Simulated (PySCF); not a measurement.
Gas-phase reaction: ethylsilane + Si2H6 = SiH2 + 2 CH3SiH3

Method: PySCF energies plus ideal-gas RRHO corrections (1 bar). † marks an energy on the PBE0/def2-TZVP geometry and frequencies; other levels use their own. MP2 freezes the core. 6-31G* has spherical d functions here. All species are closed-shell singlets. B3LYP is the form with VWN-RPA correlation. MP2 isn't extrapolated to the basis-set limit.

```csv
level,"ΔH°(298 K), kJ"
B3LYP/6-31G*,171
B3LYP/def2-TZVP†,___
BLYP/def2-TZVP†,151
M06-2X/def2-TZVP†,171
MP2/def2-SVP†,___
MP2/def2-TZVPP†,183
PBE/def2-TZVP†,___
PBE0/def2-QZVP†,190
r2SCAN/def2-TZVP†,196
LDA/def2-TZVP†,220
ωB97X-V/def2-TZVP†,___
```

Some entries are withheld; supply them.


- B3LYP/def2-TZVP†, ΔH°(298 K), kJ: 162
- MP2/def2-SVP†, ΔH°(298 K), kJ: 186
- PBE/def2-TZVP†, ΔH°(298 K), kJ: 185
- ωB97X-V/def2-TZVP†, ΔH°(298 K), kJ: 190
